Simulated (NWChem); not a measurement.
System meant: CH₃BBrCl; SMILES CB(Cl)Br

The following NWChem deck was run.

```
start job
memory heap 200 mb stack 900 mb global 1100 mb
geometry units angstroms noautoz
  B      0.426082    -0.575391     0.016163
  Cl    -0.750997    -1.880612    -0.120610
  Br    -0.241358     1.230987     0.113635
  C      1.962427    -0.859554     0.008688
  H      2.544694    -0.094235     0.556996
  H      2.305274    -0.819384    -1.050895
  H      2.210243    -1.871040     0.385467
end
basis spherical
  B library def2-svp
  Cl library def2-svp
  Br library def2-svp
  C library def2-svp
  H library def2-svp
end
dft
  odft
  mult 2
  xc pbe0
  iterations 150
  mulliken
end
task dft energy
```

End of the output:

```
 Summary of "ao basis" -> "" (spherical)
 ------------------------------------------------------------------------------
       Tag                 Description            Shells   Functions and Types
 ---------------- ------------------------------  ------  ---------------------
 B                          def2-svp                 6       14   3s2p1d
 Cl                         def2-svp                 8       18   4s3p1d
 Br                         def2-svp                12       32   5s4p3d
 C                          def2-svp                 6       14   3s2p1d
 H                          def2-svp                 3        5   2s1p

                                 NWChem DFT Module
                                 -----------------

 Summary of "ao basis" -> "ao basis" (spherical)
 ------------------------------------------------------------------------------
       Tag                 Description            Shells   Functions and Types
 ---------------- ------------------------------  ------  ---------------------
 B                          def2-svp                 6       14   3s2p1d
 Cl                         def2-svp                 8       18   4s3p1d
 Br                         def2-svp                12       32   5s4p3d
 C                          def2-svp                 6       14   3s2p1d
 H                          def2-svp                 3        5   2s1p

  number of electrons :                   66
  multiplicity        :                    2
 ------------------------------------------------------------------------
  no. of electrons and multiplicity not compatible                  66
 ------------------------------------------------------------------------
 ------------------------------------------------------------------------
  current input line :
    26: task dft energy
 ------------------------------------------------------------------------
 ------------------------------------------------------------------------
 There is an error in the input file
 ------------------------------------------------------------------------
 For more information see the NWChem manual at https://nwchemgit.github.io

0: no. of electrons and multiplicity not compatible:Received an Error in Communication
```

Question: What is wrong, and how is it mended?

Answer: The program refused the input. Cause: the multiplicity doesn't fit the number of electrons (an even count wants an odd multiplicity, and the reverse). This input runs:
```
start job
memory heap 200 mb stack 900 mb global 1100 mb
geometry units angstroms noautoz
  B      0.426082    -0.575391     0.016163
  Cl    -0.750997    -1.880612    -0.120610
  Br    -0.241358     1.230987     0.113635
  C      1.962427    -0.859554     0.008688
  H      2.544694    -0.094235     0.556996
  H      2.305274    -0.819384    -1.050895
  H      2.210243    -1.871040     0.385467
end
basis spherical
  * library def2-svp
end
dft
  xc pbe0
  iterations 150
  mulliken
end
task dft energy
```
It converges to -3098.17202 Ha (PBE0/def2-SVP).
